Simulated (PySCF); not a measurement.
A structure optimised at PBE-D3(BJ)/def2-SVP, used in a PySCF frequency run:

```xyz
11

C     -0.0773    -2.6130     0.0000
O      0.4202    -1.2981     0.0000
C     -0.5969    -0.3278     0.0000
B     -0.0133     1.1349     0.0000
F     -0.8489     2.1750     0.0000
F      1.2858     1.3998     0.0000
H      0.7890    -3.3030     0.0000
H     -0.7033    -2.8272     0.9021
H     -0.7033    -2.8272    -0.9021
H     -1.2824    -0.4299     0.8857
H     -1.2824    -0.4299    -0.8857
```

Q: Write its SMILES, formula and point group.

A: COCB(F)F, C2H5BF2O, Cs

Q: What are its rotational constants (standard atomic weights)?

A: 8.3863, 1.8057, 1.5145 GHz
